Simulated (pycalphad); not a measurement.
Computed with pycalphad from the COST 507 light-alloy database (1999), at 1 atm. The data set is of 1999 and partly superseded. Diffusion is slow at the low end, where real alloys seldom reach equilibrium.

Task: How does the equilibrium phase assembly of Sn-95.4Zr (at.%) change on cooling from 1727 °C to 227 °C?

Result: 
```json
[
 {"T (°C)": "1726.0", "phases above": "bcc + liquid", "phases below": "bcc"},
 {"T (°C)": "1061.6", "phases above": "bcc", "phases below": "bcc + SNZR4"},
 {"T (°C)": "980.8", "phases above": "bcc + SNZR4", "phases below": "bcc + hcp"},
 {"T (°C)": "944.6", "phases above": "bcc + hcp", "phases below": "hcp"},
 {"T (°C)": "908.9", "phases above": "hcp", "phases below": "hcp + SNZR4"}
]
```
Changes were sought between steps of 50 K, so a narrower field can be missed. At the top of the range, 1727 °C, the alloy is not yet fully liquid: it holds bcc + liquid.

Database names, with the compositions (at.%) that they take in these runs: SNZR4: Zr 80 Sn 20.
